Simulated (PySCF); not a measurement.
Gas-phase reaction: 2 GeI2 + 3 H = GeH3 + GeI4

Method: PySCF energies plus ideal-gas RRHO corrections (1 bar). † marks an energy on the PBE0/def2-TZVP geometry and frequencies. MP2 and CCSD(T) freeze the core. Open shells (unrestricted): H (multiplicity 2), GeH3 (multiplicity 2); the rest are closed-shell singlets. B3LYP is the form with VWN-RPA correlation. I: scalar-relativistic def2 core potential, no spin-orbit coupling. Ge: all electrons, no relativistic terms. GeH3: computed as isolated molecules; such fragments, hydroxides, amides, oligomers or adducts are transient or little studied in the gas. MP2 isn't extrapolated to the basis-set limit. CCSD(T) isn't extrapolated to the basis-set limit.

B3LYP/def2-TZVP† gives ΔH°(298 K) = -566 kJ.

What do MP2/def2-SVP†, PBE0/def2-QZVP†, CCSD(T)/def2-SVP† give?

MP2/def2-SVP†: -598 kJ; PBE0/def2-QZVP†: -589 kJ; CCSD(T)/def2-SVP†: -603 kJ. For scale, ΔH°(298 K) is -566 kJ at this level, -615 kJ at ωB97M-V/def2-TZVP†, and runs from -653 to -497 kJ over the 17 levels computed.
